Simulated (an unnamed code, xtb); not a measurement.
Breaking the O3–H4 bond in BH3OSe (SMILES OB[SeH]) (multiplicity 1 held, fragments rigid). Energies count from the point at 0.963 Å.
Geometry at that point (charge 0, multiplicity 1):
```xyz
6

B     -0.638     0.644    -0.863
H     -1.326     0.175    -1.711
O     -0.517     1.988    -0.803
H      0.049     2.326    -0.101
Se     0.225    -0.646     0.335
H      0.937     0.335     1.176
```

Restricted levels (R-, RO-) in cc, def2 and unpolarised 6-31G sets keep to the state of the molecule at rest. U- levels take the lowest unrestricted solution at each point, which mixes spins at long bonds. Levels need not reach the same state.

Correlated levels freeze the cores. Filled d and f shells under p-block atoms count as core.

Programs: unnamed code; xtb for the GFN methods.  The GFN methods have no spin term and hold the electronic entropy of 300 K.

One of these levels gives 529.8 kJ/mol for the energy at R = 3.082 Å. Name it.
A) U-HF/cc-pVDZ
B) GFN2-xTB
C) R-MP2/cc-pVDZ

C, R-MP2/cc-pVDZ. The others give 485.1 (GFN2-xTB), 336.6 (U-HF/cc-pVDZ)

Doubts at one or more of the structures used: a spin-contaminated determinant (U-HF/cc-pVDZ); a restricted determinant that unrestricted orbitals would lower (R-MP2/cc-pVDZ).
